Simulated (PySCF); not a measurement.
Gas-phase reaction: 2 BiF3 + 6 Cl ⇌ 2 BiCl3 + 3 F2

Method: PySCF energies plus ideal-gas RRHO corrections (1 bar). † marks an energy on the PBE0/def2-TZVP geometry and frequencies. CCSD(T) freezes the core. Open shells (unrestricted): Cl (multiplicity 2); the rest are closed-shell singlets. Spin-orbit splitting is ignored; it lowers the true energy and changes the entropy of Cl. Bi: scalar-relativistic def2 core potential, no spin-orbit coupling. CCSD(T) isn't extrapolated to the basis-set limit.

PBE0/def2-QZVP† gives ΔH°(298 K) = 167 kJ.

**Question.** What do ωB97X-V/def2-TZVP†, HF/def2-TZVP†, CCSD(T)/def2-SVP† give?

**Answer.** ωB97X-V/def2-TZVP†: 177 kJ; HF/def2-TZVP†: 716 kJ; CCSD(T)/def2-SVP†: 247 kJ. For scale, ΔH°(298 K) is 167 kJ at this level, 151 kJ at ωB97M-V/def2-TZVP†, and runs from -171 to 716 kJ over the 18 levels computed.
